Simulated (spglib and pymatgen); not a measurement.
CaSi$_{2}$ structure problem

CaSi$_{2}$: tetragonal, a = 4.2567 Å, b = 4.2567 Å, c = 13.5230 Å, α = 90.00°, β = 90.00°, γ = 90.00°.

Task: Give the spacings of the planes (203) and (031) and the angle between them.

Result: d(203) = 1.925 Å, d(031) = 1.411 Å, angle between normals 87.4°; both lie in the zone [-9 -2 6].

Task: Give the spacings of the planes (3 -1 1) and (-2 2 3) and the angle between them.

Result: d(3 -1 1) = 1.339 Å, d(-2 2 3) = 1.428 Å, angle between normals 144.4°; both lie in the zone [-5 -11 4].

Task: Compute d for (-2 3 -1) and (-2 3 2) and their interplanar angle.

Result: d(-2 3 -1) = 1.176 Å, d(-2 3 2) = 1.163 Å, angle between normals 14.9°; both lie in the zone [320].

Coordinates from mp-862 of the Materials Project (computed, not measured). By spglib and pymatgen, symprec 0.01 Å.
